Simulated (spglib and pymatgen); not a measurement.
This cell was written in a non-standard basis with a shifted origin.

```xyz
8
Lattice="-4.1710 -4.1710 0.0000 4.1710 0.0000 8.3165 4.1710 4.1710 8.3165" Properties=species:S:1:pos:R:3 pbc="T T T"
Ce     4.0674     0.1427    15.3963
La     4.0674     0.1427    11.2380
Pd     4.0674     2.2282     9.0887
Pd     1.9820     0.1427     9.0887
Pd     1.9820    -1.9428    11.2380
Pd    -0.1035    -1.9428     5.0708
Pd     1.9820     0.1427     5.0708
Pd     6.1529     2.2282    15.3963
```

### Question
Reduce this cell to its standard setting and name the space group.

### Answer
Tetragonal, point group 4/mmm, Pearson symbol tP8; the primitive cell holds 8 atoms. Sites, in one of the equivalent choices of origin:

Space group P4/mmm (No. 123); a = b = 4.171 Å, c = 8.317 Å, α = β = γ = 90.00°

```
atom  site  symmetry       x       y       z
----  ----  --------  ------  ------  ------
La      1b     4/mmm  0.0000  0.0000  0.5000
Ce      1a     4/mmm  0.0000  0.0000  0.0000
Pd      1c     4/mmm  0.5000  0.5000  0.0000
Pd      1d     4/mmm  0.5000  0.5000  0.5000
Pd      4i      2mm.  0.0000  0.5000  0.2416
```

Coordinates from mp-1222905 of the Materials Project (computed, not measured). (spglib and pymatgen; tolerance 0.01 Å.)
